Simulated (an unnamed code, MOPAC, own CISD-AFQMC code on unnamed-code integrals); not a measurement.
Series SiXY, Y = fluoro, computed as singlets and as triplets. Gas-phase values, no solvent. One relaxed conformer stands for each flexible species; it need not be the lowest. Strings in code marks are SMILES.

Quantity: adiabatic spin-state energy, in kcal/mol. HF references are unrestricted for open shells and restricted for singlets. The restricted reference of `F[Si]F` and `F[Si]Cl` is unstable towards unrestricted orbitals. AFQMC values (own CISD-AFQMC code on the unnamed code integrals) carry a statistical error of up to ±0.33 kcal/mol (one standard error) and the bias of the phaseless constraint. Semi-empirical values (MOPAC) are differences of heats of formation.

Level 1: frozen-core CCSD(T)/cc-pVQZ // PBE0-D3(BJ)/def2-TZVP (unnamed code)
Level 2: frozen-core phaseless AFQMC with a CISD trial state/cc-pVDZ // PBE0-D3(BJ)/def2-TZVP (own CISD-AFQMC code on the unnamed code integrals)
Level 3: frozen-core CCSDT(Q)/6-31g // PBE0-D3(BJ)/def2-TZVP (unnamed code)
Level 4: AM1 // PBE0-D3(BJ)/def2-TZVP (MOPAC)

| species | level 1 | level 2 | level 3 | level 4 |
|---|---|---|---|---|
| `F[Si]F`: multiplicity 3 minus multiplicity 1 | 73.4 | 73.8 | 73.1 | 0.01 |
| `F[Si]Cl`: multiplicity 3 minus multiplicity 1 | 62.5 | 62.7 | 60.5 | -7.07 |
| `O[Si]F`: multiplicity 3 minus multiplicity 1 | 69.7 | 70.2 | 70.0 | 4.42 |
